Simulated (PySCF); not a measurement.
Gas-phase reaction: 2 SnF3 + 4 H → 2 SnH2F2 + F2

Energies from PySCF, thermal terms from the rigid-rotor harmonic-oscillator model, ideal gas at 1 bar. † marks an energy on the PBE0/def2-TZVP geometry and frequencies. MP2 and CCSD(T) freeze the core. Open shells (unrestricted): SnF3 (multiplicity 2), H (multiplicity 2); the rest are closed-shell singlets. Sn: scalar-relativistic def2 core potential, no spin-orbit coupling. SnF3, SnH2F2: computed as isolated molecules; such fragments, hydroxides, amides, oligomers or adducts are transient or little studied in the gas. MP2 isn't extrapolated to the basis-set limit. CCSD(T) isn't extrapolated to the basis-set limit.

M06-2X/def2-TZVP† gives ΔH°(298 K) = -364 kJ.

What do MP2/def2-TZVPP†, CCSD(T)/def2-SVP†, BLYP/def2-TZVP† give?

MP2/def2-TZVPP†: -367 kJ; CCSD(T)/def2-SVP†: -435 kJ; BLYP/def2-TZVP†: -393 kJ. For scale, ΔH°(298 K) is -364 kJ at this level, -427 kJ at ωB97M-V/def2-TZVP†, and runs from -497 to -157 kJ over the 17 levels computed.
